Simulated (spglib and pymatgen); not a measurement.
**Zr2Fe3Si in P6₃/mmc**

Space group P6₃/mmc (No. 194); a = b = 4.979 Å, c = 8.163 Å, α = β = 90.00°, γ = 120.00°

```tsv
atom	site	symmetry	x	y	z
Zr	4f	3m.	0.3333	0.6667	0.0633
Fe	6h	mm2	0.3388	0.1694	0.2500
Si	2a	-3m.	0.0000	0.0000	0.0000
```

All Si atoms are moved by 0.15 Å along [111], the rest is kept.

**Question.** What space group results, and how do the sites split?

**Answer.** Monoclinic, point group m (order 2, from 24), Pearson symbol mS24. Geometry alone; nothing is said of energy. Sites in one of the equivalent settings:

Space group Cc (No. 9); a = 4.979 Å, b = 8.625 Å, c = 8.163 Å, α = β = γ = 90.00°

```tsv
atom	site	symmetry	x	y	z
Zr	4a	1	0.0000	0.6667	0.4367
Zr	4a	1	0.0000	0.6667	0.0633
Fe	4a	1	0.2459	0.4153	0.2500
Fe	4a	1	0.2541	0.0847	0.7500
Fe	4a	1	0.0000	0.1694	0.2500
Si	4a	1	0.0157	0.0000	0.0157
```

Coordinates from mp-16336 of the Materials Project (computed, not measured). By spglib and pymatgen, symprec 0.01 Å.
